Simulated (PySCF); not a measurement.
CH7FN2Si2.

```xyz
13

N      1.7442    -1.7580    -0.2137
Si     0.1754    -1.1128    -0.5173
N     -0.8563    -0.9792     0.8862
C     -1.3148     0.4027     1.1145
Si    -0.4177     1.1605    -0.4014
F      0.7372     2.2452     0.0289
H      2.2086    -2.3658    -0.8796
H      2.3947    -1.3292     0.4362
H     -0.3171    -1.9484    -1.6565
H     -1.1707    -1.7027     1.5280
H     -0.9709     0.8269     2.0775
H     -2.4153     0.5153     1.0750
H     -1.2982     1.8743    -1.3731
```

Coordinates come from a B3LYP-D3(BJ)/def2-SVP optimisation. The structure was generated by enumeration; whether it is a known compound was not checked. The values are those of a single conformer.

These are PBE/pcSseg-1 in PySCF values and carry that method's errors. Non-relativistic, no solvent.

Problem. Give the absolute GIAO shielding of each atom: isotropic value and principal components (ppm). (An estimate is asked for; the answer gives what the named calculation found.)

Solution. 
```
atom  σ(iso)    σ11    σ22    σ33   span
----  ------  -----  -----  -----  -----
N1     218.8  186.1  222.7  247.6   61.6
Si2    352.0  300.7  345.3  410.0  109.3
N3     194.4  132.5  190.2  260.6  128.1
C4     135.0  118.5  120.4  166.2   47.7
Si5    279.6  212.2  295.2  331.3  119.1
F6     373.3  329.4  353.2  437.4  108.0
H7      29.9   23.8   25.6   40.4   16.6
H8      30.2   23.8   27.3   39.3   15.5
H9      25.8   22.1   24.3   31.1    9.0
H10     29.7   21.2   27.9   39.9   18.7
H11     28.0   23.8   25.9   34.3   10.5
H12     28.0   23.9   26.3   33.9   10.0
H13     25.0   21.8   23.9   29.3    7.5
```
